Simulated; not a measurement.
Molecule: C$_{4}$H$_{10}$N (charge 0, doublet). It need not be the lowest isomer of its formula. 
Coordinates optimised at B3LYP-D3(BJ)/def2-TZVP:
```xyz
15

C     -0.4741     1.3989    -0.5280
C     -0.3860    -0.1168    -0.3637
C     -1.6986    -0.7032     0.1524
C      0.7724    -0.4973     0.5582
N      2.0499    -0.1033     0.0353
H      0.4730     1.8054    -0.8833
H     -0.7121     1.8767     0.4275
H     -1.2551     1.6720    -1.2400
H     -0.1676    -0.5559    -1.3430
H     -1.6484    -1.7916     0.2341
H     -2.5265    -0.4556    -0.5142
H     -1.9413    -0.3047     1.1417
H      0.7706    -1.5865     0.7367
H      0.6151    -0.0514     1.5568
H      2.7601    -0.3746     0.7229
```
Charge 0, spin multiplicity 2.

Total electronic energies in hartree. Correlated levels leave the core frozen unless marked. Open shells are spin-unrestricted. No spin-orbit coupling. Non-relativistic. Basis-set limits of correlation are two-point, X^-3; Hartree-Fock from the larger set.

```
level                                program  energy (Eh)
----------------------------  --------------  -----------
HF/cc-pwCVTZ                         unnamed   -211.77912
BLYP/def2-TZVPD                      unnamed   -213.09682
revPBE-D4/def2-TZVPD         unnamed + dftd4   (withheld)
r2SCAN-D4/def2-TZVPD         unnamed + dftd4   -213.08639
B3LYP/def2-TZVPD                     unnamed   (withheld)
PBE0/6-31G*                          unnamed   -212.87253
PBE0-D3(BJ)/def2-TZVP        unnamed + dftd3   -212.96180
PBE0/def2-TZVPD                      unnamed   (withheld)
BHLYP/def2-TZVPD                     unnamed   -213.08151
CAM-B3LYP-D4/def2-TZVPD      unnamed + dftd4   -213.10362
LC-wPBE-D3(BJ)/def2-TZVPD    unnamed + dftd3   -213.09602
LC-wPBE-D4/def2-TZVPD        unnamed + dftd4   -213.09715
wB97M-V/def2-TZVPD                   unnamed   -213.09362
B2GP-PLYP-D3(BJ)/def2-TZVPD  unnamed + dftd3   -212.96975
B2GP-PLYP-D4/def2-TZVPD      unnamed + dftd4   -212.96833
RPA@PBE/cc-pVTZ                      unnamed   -213.22581
MP2/6-31G*                           unnamed   -212.35636
SCS-MP2/cc-pVQZ                      unnamed   -212.73888
CCSD/STO-3G                          unnamed   -209.47668
CCSD/6-31G*                          unnamed   -212.42223
CCSD/cc-pVDZ                         unnamed   -212.50485
CCSD(T)/cc-pwCVTZ                    unnamed   -212.76482
CCSD(T)/CBS(cc-pVTZ,cc-pVQZ)         unnamed    -212.8530
```

Question: Complete the blanks.

Answer: 
- revPBE-D4/def2-TZVPD, energy (Eh): -213.18083
- B3LYP/def2-TZVPD, energy (Eh): -213.22461
- PBE0/def2-TZVPD, energy (Eh): -212.95370
